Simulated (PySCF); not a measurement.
Gas-phase reaction: SnH₂Cl₂ + HCl = SnHCl₃ + H₂

Computed with PySCF (xtb for GFN2) and rigid-rotor harmonic-oscillator thermochemistry at 1 bar. † marks an energy on the PBE0/def2-TZVP geometry and frequencies; other levels use their own. CCSD(T) freezes the core. All species are closed-shell singlets. B3LYP is the form with VWN-RPA correlation. Sn: scalar-relativistic def2 core potential, no spin-orbit coupling. SnH₂Cl₂, SnHCl₃: computed as isolated molecules; such fragments, hydroxides, amides, oligomers or adducts are transient or little studied in the gas. CCSD(T) isn't extrapolated to the basis-set limit; its ΔH°(298 K) is -58.7 kJ in def2-SVP and -61.8 kJ in def2-TZVPP. The harmonic model lacks anharmonicity and excited electronic states, which grow with temperature; levels with a mode under 35 cm⁻¹ are left out. Soft modes under 120 cm⁻¹ make the harmonic entropy rough for SnH₂Cl₂, SnHCl₃.

ΔH° and ΔS° at 298 K: B3LYP/def2-TZVP† -65 kJ, -25 J/K; CCSD(T)/def2-SVP† -59 kJ, -25 J/K; GFN2-xTB -54 kJ, -20 J/K; HF/def2-TZVP† -59 kJ, -25 J/K; M06-2X/def2-TZVP† -85 kJ, -25 J/K; LDA/def2-TZVP† -61 kJ, -25 J/K.

Question: With the heat capacities included, give log10 K (1 bar) at 1000, 1200, 1400, 2000, 2500 K from B3LYP/def2-TZVP†, CCSD(T)/def2-SVP†, GFN2-xTB, HF/def2-TZVP†, M06-2X/def2-TZVP†, LDA/def2-TZVP†.

Answer: 
| T (K) | B3LYP/def2-TZVP† | CCSD(T)/def2-SVP† | GFN2-xTB | HF/def2-TZVP† | M06-2X/def2-TZVP† | LDA/def2-TZVP† |
|---|---|---|---|---|---|---|
| 1000 | 2.3 | 2.0 | 2.0 | 2.0 | 3.4 | 2.1 |
| 1200 | 1.8 | 1.5 | 1.6 | 1.6 | 2.7 | 1.6 |
| 1400 | 1.4 | 1.2 | 1.3 | 1.2 | 2.2 | 1.3 |
| 2000 | 0.8 | 0.6 | 0.7 | 0.6 | 1.3 | 0.7 |
| 2500 | 0.5 | 0.3 | 0.5 | 0.4 | 0.9 | 0.4 |
